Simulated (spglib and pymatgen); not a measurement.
Space group P6₃/mmc (No. 194); a = 6.156 Å, b = 6.156 Å, c = 4.259 Å, α = 90.00°, β = 90.00°, γ = 120.00°

```json
[
 {"atom": "Pm", "site": "2d", "symmetry": "-6m2", "x": "0.6667", "y": "0.3333", "z": "0.2500"},
 {"atom": "Cu", "site": "6h", "symmetry": "mm2", "x": "0.1330", "y": "0.2660", "z": "0.2500"}
]
```

**Question.** Which lines does a powder of this crystal give with Cu Kα1 radiation (λ = 1.54056 Å)?

**Answer.** Simulated powder pattern, Cu Kα1, λ = 1.54056 Å (kinematic, ideal powder, no thermal factors, no anomalous dispersion; the 30 strongest lines at most, above 1 %, up to 2θ = 90°):

| 2θ (°) | d (Å) | I/Imax (%) | hkl |
|---|---|---|---|
| 16.61 | 5.332 | 1.1 | (1 0 -1 0) |
| 26.77 | 3.328 | 32 | (1 0 -1 1) |
| 28.98 | 3.078 | 16 | (1 1 -2 0) |
| 33.59 | 2.666 | 25 | (2 0 -2 0) |
| 39.86 | 2.260 | 100 | (2 0 -2 1) |
| 42.41 | 2.130 | 23 | (0002) |
| 44.95 | 2.015 | 15 | (2 1 -3 0) |
| 50.03 | 1.822 | 1.3 | (2 1 -3 1) |
| 51.37 | 1.777 | 1.0 | (3 0 -3 0) |
| 52.19 | 1.751 | 6.5 | (1 1 -2 2) |
| 55.16 | 1.664 | 12 | (2 0 -2 2) |
| 56.02 | 1.640 | 9.8 | (3 0 -3 1) |
| 60.06 | 1.539 | 12 | (2 2 -4 0) |
| 63.51 | 1.464 | 10 | (2 1 -3 2) |
| 66.93 | 1.397 | 15 | (3 1 -4 1) |
| 68.31 | 1.372 | 2.3 | (1 0 -1 3) |
| 70.61 | 1.333 | 2.3 | (4 0 -4 0) |
| 74.54 | 1.272 | 6.4 | (4 0 -4 1) |
| 75.86 | 1.253 | 14 | (2 0 -2 3) |
| 76.27 | 1.247 | 12 | (2 2 -4 2) |
| 78.06 | 1.223 | 1.3 | (3 2 -5 0) |
| 78.72 | 1.215 | 1.0 | (3 1 -4 2) |
| 81.87 | 1.176 | 5.5 | (3 2 -5 1) |
| 82.92 | 1.163 | 2.8 | (4 1 -5 0) |
| 85.96 | 1.130 | 2.7 | (4 0 -4 2) |
| 86.68 | 1.122 | 1.9 | (4 1 -5 1) |
| 87.96 | 1.109 | 2.4 | (3 0 -3 3) |

The structure is the DFT-relaxed one (GGA, GGA+U or r2SCAN) of Materials Project entry mp-863677. Analysis: spglib and pymatgen, 0.01 Å.
